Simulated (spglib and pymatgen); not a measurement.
Space group Pbam (No. 55); a = 5.9632 Å, b = 11.5365 Å, c = 3.5675 Å, α = 90.00°, β = 90.00°, γ = 90.00°

```tsv
atom	site	symmetry	x	y	z
Y	4g	..m	0.3718	0.3500	0.0000
B	4h	..m	0.0251	0.3089	0.5000
B	4h	..m	0.2114	0.1855	0.5000
B	4h	..m	0.1370	0.0300	0.5000
B	4h	..m	0.1122	0.4534	0.5000
Os	4g	..m	0.3591	0.0936	0.0000
```

### Question
Decompose the zone-centre vibrations into irreducible representations and say which are IR or Raman active.

### Answer
Point group mmm, 24 atoms in the primitive cell, 72 modes. Γ = 12Ag + 12B1g + 6B2g + 6B3g + 6Au + 6B1u + 12B2u + 12B3u. Acoustic: B1u + B2u + B3u. IR active: 5B1u + 11B2u + 11B3u. Raman active: 12Ag + 12B1g + 6B2g + 6B3g. Silent: 6Au. (Labels as in phonopy's character tables, standard setting.)

Coordinates from mp-980205 of the Materials Project (computed, not measured). By spglib and pymatgen, symprec 0.01 Å.
